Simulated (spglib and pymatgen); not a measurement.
Space group Cmmm (No. 65); a = 3.8102 Å, b = 14.0610 Å, c = 3.6506 Å, α = β = γ = 90.00°

| atom | site | symmetry | x | y | z |
|---|---|---|---|---|---|
| Er | 4j | m2m | 0.5000 | 0.1382 | 0.5000 |
| In | 2a | mmm | 0.0000 | 0.0000 | 0.0000 |
| Ni | 4i | m2m | 0.0000 | 0.1994 | 0.0000 |

**Question.** List all atoms of the conventional cell.

**Answer.** 10 atoms, in fractional coordinates:

```tsv
atom	x	y	z
Er	0.0000	0.3618	0.5000
Er	0.0000	0.6382	0.5000
Er	0.5000	0.1382	0.5000
Er	0.5000	0.8618	0.5000
In	0.0000	0.0000	0.0000
In	0.5000	0.5000	0.0000
Ni	0.0000	0.1994	0.0000
Ni	0.0000	0.8006	0.0000
Ni	0.5000	0.3006	0.0000
Ni	0.5000	0.6994	0.0000
```

The structure is the DFT-relaxed one (GGA, GGA+U or r2SCAN) of Materials Project entry mp-1067986. (spglib and pymatgen; tolerance 0.01 Å.)
